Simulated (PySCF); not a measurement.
Gas-phase reaction: 2 GaF3 + 3 H2 → 2 GaH3 + 6 F

Computed with PySCF (xtb for GFN2) and rigid-rotor harmonic-oscillator thermochemistry at 1 bar. † marks an energy on the PBE0/def2-TZVP geometry and frequencies; other levels use their own. MP2 freezes the core. Open shells (unrestricted): F (multiplicity 2, electronic degeneracy 6); the rest are closed-shell singlets. GFN2 has no spin-polarisation term. Spin-orbit splitting is ignored; it lowers the true energy and changes the entropy of F. Ga: all electrons, no relativistic terms. GaH3: computed as isolated molecules; such fragments, hydroxides, amides, oligomers or adducts are transient or little studied in the gas. MP2 isn't extrapolated to the basis-set limit; its ΔH°(298 K) is 2550.1 kJ in def2-SVP and 2669.0 kJ in def2-TZVPP. The harmonic model lacks anharmonicity and excited electronic states, which grow with temperature; levels with a mode under 35 cm⁻¹ are left out.

ΔH° and ΔS° at 298 K: GFN2-xTB 2482 kJ, 392 J/K; HF/def2-TZVP† 1720 kJ, 423 J/K; MP2/def2-TZVPP† 2669 kJ, 423 J/K; PBE/def2-TZVP† 2580 kJ, 423 J/K.

Task: With the heat capacities included, give log10 K (1 bar) at 1000, 1200, 1400, 1600, 2000 K from GFN2-xTB, HF/def2-TZVP†, MP2/def2-TZVPP†, PBE/def2-TZVP†.

Result: 
```csv
T (K),GFN2-xTB,HF/def2-TZVP†,MP2/def2-TZVPP†,PBE/def2-TZVP†
1000,-109.4,-67.9,-117.5,-112.8
1200,-87.7,-52.9,-94.2,-90.4
1400,-72.3,-42.2,-77.6,-74.3
1600,-60.6,-34.1,-65.1,-62.2
2000,-44.3,-22.8,-47.6,-45.3
```
